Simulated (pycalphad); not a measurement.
Computed with pycalphad from the COST 507 light-alloy database (1999), at 1 atm. These are 1990s assessments: newer ones move some temperatures and phases. Diffusion is slow at the low end, where real alloys seldom reach equilibrium.

Q: How does the equilibrium phase assembly of Al-87Zr (at.%) change on cooling from 2350 K to 500 K?

A: 
```csv
T (K),phases above,phases below
1950.9,LIQUID,BCC_A2 + LIQUID
1793.9,BCC_A2 + LIQUID,BCC_A2
1281.3,BCC_A2,ALZR2 + BCC_A2
1252.4,ALZR2 + BCC_A2,ALZR3 + BCC_A2
1212.3,ALZR3 + BCC_A2,ALZR3 + HCP_A3
```
Changes were sought between steps of 50 K, so a narrower field can be missed.

Database names, with the compositions (at.%) that they take in these runs: ALZR3: Zr 75 Al 25. BCC_A2 is bcc; HCP_A3 is hcp.
